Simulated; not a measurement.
# Straining Sb (buckled honeycomb monolayer): density functionals against G0W0, part 3 of 4

Wanted: gap changes of Sb (buckled honeycomb monolayer) under several strains (per length; ions relaxed at each).

A semilocal functional, HSE06 and G0W0, plane waves, PAW. Known limits of the many-body steps: not at the basis limit; coarse mesh for a sheet; no spin-orbit coupling; bindings not settled in the k mesh.

So far. Step 15 (Biaxial in xy -1.0 %: PBE+SOC): The gap stands −0.27 eV against PBE. Step 16 (Biaxial in xy -1.0 %: HSE06): The gap stands +0.49 eV against PBE.

## (17) Uniaxial along x -1.5 %: PBE

This step: DFT, PBE, plane waves, PAW; PAW set soft_1.

The cell differs from the one that the last finished run ended in (a 4.087 → 4.066 Å, b 4.087 → 4.113 Å, γ 120.0 → 119.6°).

input.yaml reads:

```yaml
crystal:
  lattice:
    - [4.066460706, 0.0, 0.0]
    - [-2.033230353, 3.5752875887, 0.0]
    - [0.0, 0.0, 26.5]
  atoms:
    - { symbol: Sb, position: [0.3339756816, 0.6679513631, 0.4690339055] }
    - { symbol: Sb, position: [0.6660243184, 0.3320486369, 0.5309660945] }
  periodic: [true, true, false]
kpoints:
  mp_grid: { grid: [6, 6, 1] }
  band_path:
    path:
      - [0.0, 0.0, 0.0]
      - [0.5, 0.0, 0.0]
      - [0.3333333333, 0.3333333333, 0.0]
      - [0.3, 0.0, 0.0]
    npoints: 1
hamiltonian:
  xc: pbe
  pseudopotentials: { kind: paw, paw: { folder: soft_1 } }
scf:
  occupations: { method: fermi_dirac, width: 0.02 }
  n_extra_bands: 4
output:
  eigenvalues: true
  write_density: true
  write_potential: true
  elf: true
  volumetric_format: npy
```

Run with:

```console
> dft run input.yaml --threads 4 --pin off --max-ram 17510MiB --backend cpu --events-out ev --progress --plain --runs-dir out
```

Numbers of over 12 decimals in the logs are rounded to 6 here.

What it wrote:

```text
[...]
Crystal: 2 atoms, lattice volume = 385.277 Å³
Basis set: ecut = 420 eV, 7501 PW (Γ)
Bands: 19, of which v1, the nominal top of the filled ones, is band 15 counted from 1 (14 counted from 0)
Symmetry: 4 space group operations
[...]
k-points: 13 of 36
[...]
k-point 0: bands = [... 11 lower, -11.1440, -5.4505, -4.8223, -4.7049, -3.1488, -2.0054, -1.9364, -0.5302]
  k-point 1: bands = [... 11 lower, -11.1634, -6.6255, -5.3583, -5.2453, -2.9388, -1.5022 (-1.5022°), -1.4567, -0.1869]
  k-point 2: bands = [... 11 lower, -11.7180, -7.8510, -5.9645, -5.6803, -3.4532, -1.7101, -1.1467, 0.5410]
  k-point 12: bands = [... 11 lower, -12.3745, -7.8490, -7.1219, -5.9861, -2.7357, -2.0520, -1.3696, 0.8318]
  ° read free of the cell's end (the report's vacuum.weakly_bound_levels)
[key lines of the parts left out:]
SCF converged after 7 iterations
Free energy (F): -12968.971675 eV
Fermi energy:    -4.138618 eV
```

The job ended after 2.4 s (4 threads of Arm Neoverse V1, shared host; peak memory 0.61 GiB).

This step gave:

| Property | Result |
| --- | --- |
| gap | 1.145 eV |
| valence top at | Γ |
| conduction bottom at | k = (0.300, 0.000, 0.000) |
| least direct gap | 1.556 eV |
| ionisation potential (top face) | 4.705 eV |
| electron affinity (top face) | 3.559 eV |

The gap is indirect, with the least direct gap 0.41 eV higher.

## (18) Uniaxial along x -1.5 %: G0W0

This step: G0W0 on PBE, plane waves, PAW; PAW set soft_1.

input.yaml, the sections that differ from step 17:

```yaml
kpoints:
  mp_grid: { grid: [6, 6, 1] }
scf:
  occupations: { method: fixed }
gw:
  n_empty_bands: 412
  ecut_chi: 60.0
  qp_bands: [v2, c2]
  qp_kpoints: band_edges
  screening: { model: contour_deformation }
# crystal, hamiltonian: as in step 17
# output: removed
```

What it wrote:

```text
[...]
Crystal: 2 atoms, lattice volume = 385.277 Å³
Basis set: ecut = 420 eV, 7501 PW (Γ)
Bands: 19, of which v1, the nominal top of the filled ones, is band 15 counted from 1 (14 counted from 0)
Symmetry: 4 space group operations
[...]
k-points: 13 of 36
[...]
2    17     -1.7101    -6.8032    -3.5447   -10.6942  0.7041    -1.3605    -1.3639  root
[...]
11    14     -6.3941   -14.5637     1.3545   -12.7377  0.6974    -6.8764    -6.8655  root
    11    15     -6.2796   -13.6652     1.3688   -11.7846  0.6880    -6.8078    -6.7914  root
    11    16     -3.1814    -7.7654    -3.1034   -11.2181  0.7278    -2.8274    -2.8322  root
    11    17     -2.3743    -6.8204    -3.1219   -10.2515  0.7137    -2.0602    -2.0652  root
[key lines of the parts left out:]
SCF converged after 7 iterations
Free energy (F): -12968.971675 eV
Fermi energy:    -4.704955 eV
```

Run time: 3.8 min. Hardware: 4 threads; peak memory 2.7 GiB.

Numbers from this step:

- bands summed: 427
- plane waves in the screening matrix: 427
- G0W0 gap on the mesh: 1.843 eV
- k of the valence top: 0, 0, 0
- k of the conduction bottom: 0.3333, 0, 0
- starting gap on the mesh: 1.160 eV
- least direct G0W0 gap on the computed points: 2.424 eV

The gap on the mesh goes from 1.16 eV to 1.84 eV, a correction of +0.68 eV. Between the two edge states, bare exchange in place of the xc potential would open the gap by 4.13 eV, and correlation takes back 3.45 eV.

## (19) Uniaxial along x -1.5 %: excitons

This step: Bethe-Salpeter equation with static RPA screening on PBE, plane waves, PAW; PAW set soft_1.

input.yaml, the sections that differ from step 18:

```yaml
gw:
  n_empty_bands: 181
  ecut_chi: 90
  qp_bands: [v1, c1]
  qp_kpoints: []
  bse:
    transition_bands: [v3, c2]
    qp_source: scissors
    spin: singlet
    broadening: 0.05
    e_max: 5
    de: 0.05
    n_excitons: 12
    scissors: 0.868
# crystal, kpoints, hamiltonian, scf: as in step 18
```

What it wrote:

```text
[...]
Crystal: 2 atoms, lattice volume = 385.277 Å³
Basis set: ecut = 420 eV, 7501 PW (Γ)
Bands: 19, of which v1, the nominal top of the filled ones, is band 15 counted from 1 (14 counted from 0)
Symmetry: 4 space group operations
[...]
k-points: 13 of 36
[...]
k-point 12: bands = [... 11 lower, -12.3746, -7.8491, -7.1220, -5.9861, -2.7358, -2.0521, -1.3696, 0.8318]
  ° read free of the cell's end (the report's vacuum.weakly_bound_levels)
--- G₀W₀: static screening alone, 36 q-points, 181 empty bands' worth ---
[...]
no quasiparticle row is asked (gw.qp_kpoints: []): no self-energy is formed
[...]
direct gap over the transition bands E_g = 2.4240 eV
[...]
solver: dense (216 poles)
[...]
[key lines of the parts left out:]
SCF converged after 7 iterations
Free energy (F): -12968.971675 eV
Fermi energy:    -4.704955 eV
```

Wall time 57 s (4 threads); peak memory 1.3 GiB.

This step gave:

```yaml
lowest_singlet_exciton: 1.798 eV
binding_of_the_lowest_state_below_the_direct_gap: 0.6258 eV
first_strong_exciton_over_a_fiftieth_of_the_strongest_listed: 1.798 eV
direct_gap_of_the_transition_levels: 2.424 eV
transitions_in_the_window: 216
```

The lowest singlet stands at 1.798 eV, 0.626 eV under the least direct gap on its mesh.

## (20) Uniaxial along x -1.5 %: PBE+SOC

This step: DFT, PBE with spin-orbit coupling, plane waves, PAW; PAW set soft_1.

input.yaml reads:

```yaml
crystal:
  lattice:
    - [4.066460706, 0.0, 0.0]
    - [-2.033230353, 3.5752875887, 0.0]
    - [0.0, 0.0, 26.5]
  atoms:
    - { symbol: Sb, position: [0.3339756816, 0.6679513631, 0.4690339055] }
    - { symbol: Sb, position: [0.6660243184, 0.3320486369, 0.5309660945] }
  periodic: [true, true, false]
kpoints:
  mp_grid: { grid: [6, 6, 1] }
  band_path:
    path:
      - [0.0, 0.0, 0.0]
      - [0.5, 0.0, 0.0]
      - [0.3333333333, 0.3333333333, 0.0]
      - [0.3, 0.0, 0.0]
    npoints: 1
hamiltonian:
  xc: pbe
  pseudopotentials: { kind: paw_fr, paw: { folder: soft_1 } }
scf:
  occupations: { method: fermi_dirac, width: 0.02 }
  n_extra_bands: 8
magnetization:
  noncollinear: true
  spin_orbit: true
output:
  eigenvalues: true
```

What it wrote:

```text
[...]
Crystal: 2 atoms, lattice volume = 385.277 Å³
Basis set: ecut = 420 eV, 7501 PW (Γ)
Bands: 38, of which v1, the nominal top of the filled ones, is band 30 counted from 1 (29 counted from 0)
Symmetry: 4 space group operations + 4 with time reversal
[...]
k-points: 13 of 36
Projection manifold: j_resolved (fully-relativistic pseudo-atomic orbitals)
[...]
k-point 1: bands = [... 26 lower, -5.5033, -5.5033, -5.0863, -5.0863, -2.9728, -2.9728, -1.5813 (-1.5813°), -1.5813 (-1.5813°), ... 4 higher]
  k-point 2: bands = [... 26 lower, -6.0864, -6.0864, -5.5786, -5.5786, -3.4534, -3.4534, -1.7211, -1.7211, ... 4 higher]
  k-point 12: bands = [... 26 lower, -7.1422, -7.1422, -5.9768, -5.9768, -2.7497, -2.7497, -2.0519, -2.0519, ... 4 higher]
  ° read free of the cell's end (the report's vacuum.weakly_bound_levels)
[key lines of the parts left out:]
SCF converged after 7 iterations
Magnetization: |M| = 0.0000 μB,  M = (+0.0000, +0.0000, +0.0000) μB
Free energy (F): -12973.794785 eV
Fermi energy:    -4.028423 eV
```

Run time: 12 s. Hardware: 4 threads; peak memory 1.2 GiB.

This step gave:

| Quantity | Value |
| --- | --- |
| gap | 0.9229 eV |
| valence top at | Γ |
| conduction bottom at | k = (0.300, 0.000, 0.000) |
| least direct gap | 1.274 eV |
| ionisation potential (top face) | 4.484 eV |
| electron affinity (top face) | 3.561 eV |

The gap stands −0.22 eV against PBE.

## (21) Uniaxial along x -1.5 %: HSE06

This step: DFT, HSE06, plane waves, PAW; PAW set soft_1.

input.yaml, the sections that differ from step 20:

```yaml
hamiltonian:
  xc: hse06
  pseudopotentials: { kind: paw, paw: { folder: soft_1 } }
scf:
  occupations: { method: fixed }
  n_extra_bands: 4
# crystal, kpoints, output: as in step 20
# magnetization: removed
```

What it wrote:

```text
[...]
Crystal: 2 atoms, lattice volume = 385.277 Å³
Basis set: ecut = 420 eV, 7501 PW (Γ)
Bands: 19, of which v1, the nominal top of the filled ones, is band 15 counted from 1 (14 counted from 0)
Symmetry: 4 space group operations
[...]
k-points: 13 of 36
[...]
SCF iter   5: F=-12968.972126 eV  HF=-12968.972125 eV  |F-HF|=8.47e-7  |Δ(HF+E_count)|=   2.88e-6  Δρ=5.11e-5  dr2=5.69e-6  ethr=2.86e-7  ⟨swp⟩=4.5  Hψ=739  notcnv=0  defer=2
[...]
--- Band table (eV; the first three rows and the last of 13) ---
  k-point 0: bands = [... 11 lower, -12.0806, -5.8659, -5.1938, -5.0706, -2.8882, -1.7545, -1.6790, -0.4305]
  k-point 1: bands = [... 11 lower, -12.0843, -7.1393, -5.7746, -5.6583, -2.7524, -1.1897, -1.1482, -0.0639]
  k-point 2: bands = [... 11 lower, -12.6906, -8.5312, -6.4576, -6.1217, -3.3294, -1.4567, -0.8064, 0.6817]
  k-point 12: bands = [... 11 lower, -13.4357, -8.5077, -7.7236, -6.4650, -2.5726, -1.8149, -1.0573, 1.0864]
  the weakly bound empty levels are not read free of the cell's end (exact_exchange)
[key lines of the parts left out:]
Free energy (F): -12977.477530 eV
Fermi energy:    -5.070569 eV
```

The job ended after 1.7 min (4 threads; peak memory 7.6 GiB; 6.5 min of CPU time).

Numbers from this step:

```
gap                             : 1.634 eV
valence top at                  : Γ
conduction bottom at            : k = (0.300, 0.000, 0.000)
least direct gap                : 2.182 eV
ionisation potential (top face) : 5.070 eV
electron affinity (top face)    : 3.436 eV
```

The gap stands +0.49 eV against PBE.

## (22) Uniaxial along y +4.0 %: PBE

This step: DFT, PBE, plane waves, PAW; PAW set soft_1.

The cell differs from the one that the last finished run ended in (a 4.066 → 4.128 Å, b 4.113 → 4.253 Å, γ 119.6 → 119.0°).

input.yaml, the sections that differ from step 21:

```yaml
crystal:
  lattice:
    - [4.1283865035, 0.0, 0.0]
    - [-2.0641932518, 3.7182990922, 0.0]
    - [0.0, 0.0, 26.5]
  atoms:
    - { symbol: Sb, position: [0.3349231482, 0.6698462965, 0.4699086021] }
    - { symbol: Sb, position: [0.6650768518, 0.3301537035, 0.5300913979] }
  periodic: [true, true, false]
hamiltonian:
  xc: pbe
  pseudopotentials: { kind: paw, paw: { folder: soft_1 } }
scf:
  occupations: { method: fermi_dirac, width: 0.02 }
  n_extra_bands: 4
# kpoints, output: as in step 21
```

What it wrote:

```text
[...]
Crystal: 2 atoms, lattice volume = 406.790 Å³
Basis set: ecut = 420 eV, 7899 PW (Γ)
Bands: 19, of which v1, the nominal top of the filled ones, is band 15 counted from 1 (14 counted from 0)
Symmetry: 4 space group operations
[...]
k-points: 13 of 36
[...]
Fermi energy:    -4.310546 eV
[...]
--- Band table (eV; the first three rows and the last of 13) ---
  k-point 0: bands = [... 11 lower, -11.0614, -5.3022, -5.1887, -4.9409, -3.6573, -2.3001, -2.1607, -0.5097]
  k-point 1: bands = [... 11 lower, -11.1625, -6.7998, -5.4013, -5.2388, -3.0535, -1.9698, -1.6893, -0.2168]
  k-point 2: bands = [... 11 lower, -11.8396, -7.7501, -6.0319, -5.6694, -3.3999, -1.8025, -1.2622, 0.4999]
  k-point 12: bands = [... 11 lower, -12.4698, -7.8108, -7.1096, -5.9373, -2.6833, -2.2435, -1.5725, 0.7354]
[key lines of the parts left out:]
SCF converged after 7 iterations
Free energy (F): -12968.954404 eV
```

Elapsed: 2.1 s, on 4 threads; peak memory 0.6 GiB.

Numbers from this step:

- gap: 1.277 eV
- valence top at: Γ
- conduction bottom at: k = (0.300, 0.000, 0.000)
- least direct gap: 1.284 eV
- ionisation potential (top face): 4.941 eV
- electron affinity (top face): 3.664 eV

The gap is indirect, with the least direct gap 0.007 eV higher.

## (23) Uniaxial along y +4.0 %: G0W0

This step: G0W0 on PBE, plane waves, PAW; PAW set soft_1.

input.yaml, the sections that differ from step 22:

```yaml
kpoints:
  mp_grid: { grid: [6, 6, 1] }
scf:
  occupations: { method: fixed }
gw:
  n_empty_bands: 412
  ecut_chi: 60.0
  qp_bands: [v2, c2]
  qp_kpoints: band_edges
  screening: { model: contour_deformation }
# crystal, hamiltonian: as in step 22
# output: removed
```

What it wrote:

```text
[...]
Crystal: 2 atoms, lattice volume = 406.790 Å³
Basis set: ecut = 420 eV, 7899 PW (Γ)
Bands: 19, of which v1, the nominal top of the filled ones, is band 15 counted from 1 (14 counted from 0)
Symmetry: 4 space group operations
[...]
k-points: 13 of 36
[...]
1    17     -1.9698    -8.5818    -3.4830   -12.5522  0.7011    -1.4715    -1.4824  root
[...]
11    14     -6.6313   -14.4592     1.3996   -12.5942  0.6878    -7.1100    -7.0968  root
    11    15     -6.1604   -13.5358     1.3487   -11.6810  0.6784    -6.6835    -6.6665  root
    11    16     -3.4143    -7.6243    -3.0403   -11.0112  0.7187    -3.0618    -3.0678  root
    11    17     -2.2634    -6.6872    -3.1410   -10.1486  0.7070    -1.9366    -1.9430  root
[key lines of the parts left out:]
SCF converged after 7 iterations
Free energy (F): -12968.954404 eV
Fermi energy:    -4.940840 eV
```

Elapsed: 4 min, on 4 threads; peak memory 2.8 GiB.

This step gave:

* bands summed: 427
* plane waves in the screening matrix: 455
* G0W0 gap on the mesh: 1.987 eV
* k of the valence top: 0, 0, 0
* k of the conduction bottom: 0.3333, 0, 0
* starting gap on the mesh: 1.284 eV
* least direct G0W0 gap on the computed points: 2.125 eV

The gap on the mesh goes from 1.28 eV to 1.99 eV, a correction of +0.70 eV. Between the two edge states, bare exchange in place of the xc potential would open the gap by 4.17 eV, and correlation takes back 3.48 eV.

## (24) Uniaxial along y +4.0 %: excitons

This step: Bethe-Salpeter equation with static RPA screening on PBE, plane waves, PAW; PAW set soft_1.

input.yaml, the sections that differ from step 23:

```yaml
gw:
  n_empty_bands: 191
  ecut_chi: 90
  qp_bands: [v1, c1]
  qp_kpoints: []
  bse:
    transition_bands: [v3, c2]
    qp_source: scissors
    spin: singlet
    broadening: 0.05
    e_max: 5
    de: 0.05
    n_excitons: 12
    scissors: 0.842
# crystal, kpoints, hamiltonian, scf: as in step 23
```

What it wrote:

```text
[...]
Crystal: 2 atoms, lattice volume = 406.790 Å³
Basis set: ecut = 420 eV, 7899 PW (Γ)
Bands: 19, of which v1, the nominal top of the filled ones, is band 15 counted from 1 (14 counted from 0)
Symmetry: 4 space group operations
[...]
k-points: 13 of 36
[...]
k-point 2: bands = [... 11 lower, -11.8395, -7.7501, -6.0318, -5.6693, -3.3998, -1.8024, -1.2622, 0.4999]
  k-point 12: bands = [... 11 lower, -12.4697, -7.8107, -7.1096, -5.9373, -2.6832, -2.2434, -1.5724, 0.7354]
--- G₀W₀: static screening alone, 36 q-points, 191 empty bands' worth ---
[...]
no quasiparticle row is asked (gw.qp_kpoints: []): no self-energy is formed
[...]
direct gap over the transition bands E_g = 2.1257 eV
[...]
solver: dense (216 poles)
[...]
[key lines of the parts left out:]
SCF converged after 7 iterations
Free energy (F): -12968.954404 eV
Fermi energy:    -4.940840 eV
```

Elapsed: 64 s, on 4 threads; peak memory 1.4 GiB.

Numbers from this step:

```
lowest singlet exciton                                         : 1.499 eV
binding of the lowest state below the direct gap               : 0.6264 eV
first strong exciton (over a fiftieth of the strongest listed) : 1.499 eV
direct gap of the transition levels                            : 2.126 eV
transitions in the window                                      : 216
```

The lowest singlet stands at 1.499 eV, 0.626 eV under the least direct gap on its mesh.

(Continued in part 4 of 4.)

[Paths, hosts, dates, memory and timing lines, banners, echoed tables and standing remarks are left out of the program output.]

[Logs are printed without paths, hosts, clocks, repeated set-up lines and the standing remarks that a program may print on its own settings, such as how far it seeks lower states.]

[Runs of the session that timed out or met a known fault of the program may be left out.]

[Cells called generated may have been cut or substituted from an entry of the Crystallography Open Database or the Materials Project.]

[Hosts, paths, dates, database ids (printed as entryN), source tags and the programs' standing remarks are cut or masked in the printed files.]
